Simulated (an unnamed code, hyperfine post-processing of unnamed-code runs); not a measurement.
# A contact shift by hand: 7Li in Li3SiNiO5

A spin-polarised calculation (DFT, PBEsol+U, plane-wave PAW, default files (PAW set soft_2), collinear spin, scalar-relativistic; the unnamed code) with all Ni moments parallel (S = 0.5 each) puts a spin density ρ↑ − ρ↓ of 0.006916 e/Å³, counted along the moments, at one Li nucleus (5 Ni through links of 86 to 93° (6) and 169° (2)). Take g = 2, spin-only moments and Θ = 0 K (a pure Curie law); γ/2π of 7Li is 16.5483 MHz/T.

**Task.** Find the contact field, the hyperfine constant and the contact shift at 298 K and 270 K, supposing that the crystal is a paramagnet with these local moments at both.

1. A spin density ρ_s carries a moment density μB ρ_s, and the contact field is B_c = (2μ₀/3) μB ρ_s. For 1 e/Å³ that is 7.769 T, so B_c = 0.05373 T.

2. With H = A S·I summed over the ions, A = γB_c/(2πS) = 16.5483 × 0.05373 / 0.5 = 1.78 MHz.

3. In a field B0 the paramagnet reaches only a fraction of saturation, M/M_sat = g μB (S + 1) B0 / [3 k_B (T − Θ)]. At 298 K this is 2.2541e-03 per tesla, or 1.59 % at 7.05 T.

4. The shift is that fraction of B_c over B0, so B0 drops out: δ = 0.05373 × 2.2541e-03 × 10⁶ = 121 ppm at 298 K.

5. At 270 K it scales by (298 − Θ)/(270 − Θ) = 1.104, to 134 ppm.

6. The sign says that the spin at the nucleus is parallel to the Ni moments, as where half-filled orbitals delocalise onto the site. Over this level and the 1 other of the session's ladder with the same moment and an open gap (any hybrids aside), the field runs from 0.0537 to 0.0575 T. Spin flips in this cell gave a rough Θ of -30 K, not relied on, which would scale the first shift by 0.91. Orbital and pseudocontact parts are not included.

Wall times in the study that this comes from, which may hold more runs than are used here (unnamed code, Li3SiNiO5, 20 atoms), all on 8 threads of Arm Neoverse V1, shared host:

| run | level | k-mesh | cutoff | runs | wall time |
| --- | --- | --- | --- | --- | --- |
| relaxation of atoms and fields at the nuclei | PBEsol+U, spin-polarised | 4×4×4 | 420 eV | 1 | 52 s |
| SCF and fields at the nuclei | PBEsol+U, spin-polarised | 5×5×4 | 420 eV | 2 | 36 to 62 s each |
| SCF and fields at the nuclei | r2SCAN+U, spin-polarised | 5×5×4 | 500 eV | 1 | 58 s |
| SCF and fields at the nuclei (altered settings) | PBEsol+U, spin-polarised | 5×5×4 | 420 eV | 1 | 93 s |

[Hosts, paths, dates, database ids (printed as entryN), source tags and the programs' standing remarks are cut or masked in the printed files.]
